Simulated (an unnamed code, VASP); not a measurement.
# MgAs2 in two plane-wave programs, part 2 of 2

One calculation is typed for both programs; each brings its own data sets. How far apart do they land? The cell is generated by rule, not measured, and may not be a known phase. The cell is taken from a series of runs on this material, whose earlier steps may have relaxed, scaled, displaced or heated it; both programs get it as it stands.

VASP 6.6.1 and the unnamed code.

So far: Set-up; the unnamed code: relaxation of cell and atoms, PBE with D3(BJ); VASP: relaxation of cell and atoms, PBE with D3(BJ).

### 3. VASP: relaxation of cell and atoms, PBE with D3(BJ) (continued)

Level of this step: PBE with D3(BJ); plane waves and PAW (Mg, As); invented cell (VASP).

Numbers of over 12 decimals in the logs are rounded to 6 here.

OUTCAR, selected parts (step 3):

```text
ion  position               nearest neighbor table
   1  0.164  0.157  0.245-   5 2.71   5 2.75   4 2.75   6 2.78   4 2.96   6 2.97   6 2.99   4 3.03

  LATTYP: Found a base centered monoclinic cell.
 ALAT       =     8.4267380038
 B/A-ratio  =     0.6171412945
 C/A-ratio  =     0.6437822024
 COS(beta)  =    -0.0381427645

 Subroutine GETGRP returns: Found  2 space group operations
 (whereof  2 operations were pure point group operations)

The static configuration has the point symmetry C_2 .

 Found    150 irreducible k-points:

   k-points           NKPTS =    150   k-points in BZ     NKDIM =    150   number of bands    NBANDS=     18

   dimension x,y,z NGX =    40 NGY =   40 NGZ =   48
   dimension x,y,z NGXF=    80 NGYF=   80 NGZF=   96

   ENCUT  =  600.0 eV  44.10 Ry    6.64 a.u.   9.89  9.89 10.84*2*pi/ulx,y,z

   NELECT =      24.0000    total number of electrons

 k-points in reciprocal lattice and weights: Automatic mesh
   0.00000000  0.00000000  0.00000000       0.002
   0.12500000 -0.00000000  0.00000000       0.008
   0.25000000 -0.00000000  0.00000000       0.008
   0.37500000  0.00000000  0.00000000       0.008
   0.50000000 -0.00000000  0.00000000       0.004
   0.12500000  0.12500000  0.00000000       0.004
   0.25000000  0.12500000  0.00000000       0.008
   0.37500000  0.12500000 -0.00000000       0.008
   0.50000000  0.12500000  0.00000000       0.008
[...]
-0.37500000  0.37500000  0.50000000       0.004
   0.50000000  0.50000000  0.50000000       0.002

 Edisp (eV)   -2.42799

 average (electrostatic) potential at core
       1 -37.1354       2 -37.1354       3 -50.1179       4 -49.6639       5 -49.6639
       6 -50.1179

 E-fermi :   4.7954

 k-point     1 :       0.0000    0.0000    0.0000
  band No.  band energies     occupation
    ...
      9       2.2155      2.00000
     10       3.2394      2.00000
     11       3.6448      2.00000
     12       3.8991      2.00000
     13       4.3021      2.00269
     14       5.8005     -0.00000
     15       6.4024     -0.00000
     16       6.6835     -0.00000
     17       7.2457     -0.00000
     18       9.2920      0.00000

 k-point     2 :       0.1250   -0.0000    0.0000
  band No.  band energies     occupation
    ...
      9       2.6919      2.00000
     10       3.0372      2.00000
     11       3.4028      2.00000
     12       3.9932      2.00000
     13       4.2381      2.00059
     14       5.6046     -0.00000
     15       6.5885     -0.00000
     16       7.0703     -0.00000
     17       8.0370     -0.00000
     18       9.0278      0.00000

 k-point     3 :       0.2500   -0.0000    0.0000
  band No.  band energies     occupation
    ...
      9       2.5369      2.00000
     10       2.9500      2.00000
     11       3.5996      2.00000
     12       3.8659      2.00000
     13       4.6801      1.81821
     14       5.5257     -0.00000
     15       7.0814     -0.00000
     16       8.3419     -0.00000
     17       8.5477     -0.00000
     18       9.3081      0.00000

 Edisp (eV)   -2.42723

  Total       0.00236     0.00857     0.00345     0.00000     0.00000     0.00071
  in kB       0.03155     0.11460     0.04612     0.00000     0.00000     0.00954
  external pressure =        0.06 kB  Pullay stress =        0.00 kB

  energy-cutoff  :      600.00
  volume of cell :      119.79
      direct lattice vectors                 reciprocal lattice vectors
     4.113240468 -2.683140822  0.024845871     0.121535584 -0.186348773  0.003820321
     4.113240468  2.683140822  0.024845871     0.121535584  0.186348773  0.003820321
    -0.170553457  0.000000000  5.425803830    -0.001113073  0.000000000  0.184269501

 POSITION                                       TOTAL-FORCE (eV/Angst)
 -----------------------------------------------------------------------------------
      1.26511     -0.03066      1.33583        -0.000741     -0.000484     -0.003528
      6.79081     -0.03066      4.13966         0.000741     -0.000484      0.003528
      3.91251     -0.19288      4.21118         0.001897     -0.003259      0.003222
      6.67837      0.21208      1.44008        -0.001598      0.003743     -0.000798
      1.37756      0.21208      4.03542         0.001598      0.003743      0.000798
      4.14342     -0.19288      1.26432        -0.001897     -0.003259     -0.003222
 -----------------------------------------------------------------------------------
    total drift:                               -0.000356      0.000200     -0.000384

  FREE ENERGIE OF THE ION-ELECTRON SYSTEM (eV)
  ---------------------------------------------------
  free  energy   TOTEN  =       -25.0164223058 eV

  energy  without entropy=      -25.0092528772  energy(sigma->0) =      -25.01403250

 reached required accuracy - stopping structural energy minimisation

 total charge
# of ion       s       p       d       tot
------------------------------------------
    1        0.173   0.128   0.029   0.331
    2        0.173   0.128   0.029   0.331
    3        1.287   1.388   0.049   2.724
    4        1.264   1.467   0.032   2.763
    5        1.264   1.467   0.032   2.763
    6        1.287   1.388   0.049   2.724
--------------------------------------------------
tot          5.448   5.966   0.221  11.635

[... 3 further parts left out ...]
```

CONTCAR:

```
MgAs2
   1.00000000000000
     4.1132404676922052   -2.6831408224407869    0.0248458710118499
     4.1132404676922052    2.6831408224407869    0.0248458710118499
    -0.1705534573686866    0.0000000000000000    5.4258038299670099
  Mg              As
     2     4
Direct
     0.1645721801575114    0.1531471052544991    0.2447448836975971
     0.8468530179454971    0.8354279430424917    0.7552553008024061
     0.5275398316587588    0.4556538771488312    0.7716368534819055
     0.7776410758300090    0.8566817368429417    0.2579290498527986
     0.1433183863570614    0.2223590473699941    0.7420711346471973
     0.5443462460511719    0.4724602915412440    0.2283633311180920
```

The run keeps the 2 symmetry operations of its start, so it cannot find a distortion of lower symmetry.

### 4. Side by side

Known differences besides the potentials themselves: the data sets hold 80 valence electrons in the unnamed code (on its default PAW (the set named soft_2) files) and 24 in VASP; the cutoff is 420 eV in the unnamed code and 600 eV in VASP; the unnamed code adds a Pulay correction to the stress that steers its cell, VASP none. Total energies have different zeros and are not compared.

Compared:

```
                                         quantity  unnamed   VASP  difference
                                      volume (Å³)  119.86  119.79     +0.06 %
edge a after relaxation, in the typed setting (Å)   4.908   4.911     -0.06 %
edge c after relaxation, in the typed setting (Å)   5.429   5.428     +0.02 %
```

### 5. Summary of results

```json
{"difference in volume (relaxation of cell and atoms, PBE with D3(BJ))": "0.064 %"}
```

**Reading.** The difference in volume is 0.064 % (relaxation of cell and atoms, PBE with D3(BJ)), within the 1.2 % picked in this series as the mark of a large difference, as far as the stopping tolerances let one tell. The data sets hold unlike numbers of valence electrons (80 in the unnamed code and 24 in VASP), so part of the differences may come from the potentials. Such differences can come from data sets, numerical settings and the points named under the comparisons, not from the functional's error against experiment.

[Lines on the potential files, build, host, timing and source positions are cut from VASP's logs without a mark.]

[Logs are printed without paths, hosts, clocks, repeated set-up lines and the standing remarks that a program may print on its own settings, such as how far it seeks lower states.]

[Hosts, paths, dates, database ids (printed as entryN), source tags and the programs' standing remarks are cut or masked in the printed files.]

[VASP runs that did not converge can be left out without a line of their own.]
